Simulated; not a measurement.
Input:

Input for the program:
```yaml
crystal:
  periodic: [false, false, false]
  atoms:
    - {symbol: Si, position_ang: [-0.00252809, 0.20600786, 1.26483190]}
    - {symbol: Si, position_ang: [0.00028961, -0.07169697, -1.09448491]}
    - {symbol: H, position_ang: [-1.11366971, -0.83677321, 1.45814679]}
    - {symbol: H, position_ang: [1.14538885, -0.79653817, 1.45610886]}
    - {symbol: H, position_ang: [0.02391269, -1.43144842, -1.75384508]}
    - {symbol: H, position_ang: [-1.18398486, 0.57133264, -1.77157706]}
    - {symbol: H, position_ang: [1.15969169, 0.61307477, -1.77369133]}
basis:
  gaussian:
    orbitals: def2-TZVP
hamiltonian:
  xc: b3lyp
  dispersion: d3bj
total_charge: -1
phonons: {temperatures: {t_min: 298.15, t_max: 298.15, t_step: 100}}
```

Task: Predict the final energy.

Result: -582.06528 Eh (B3LYP-D3(BJ)/def2-TZVP). The basis has 104 functions. The run takes roughly 50 core-seconds.

It need not be the lowest isomer of its formula. Whether it binds its extra electron was not tested at this geometry.
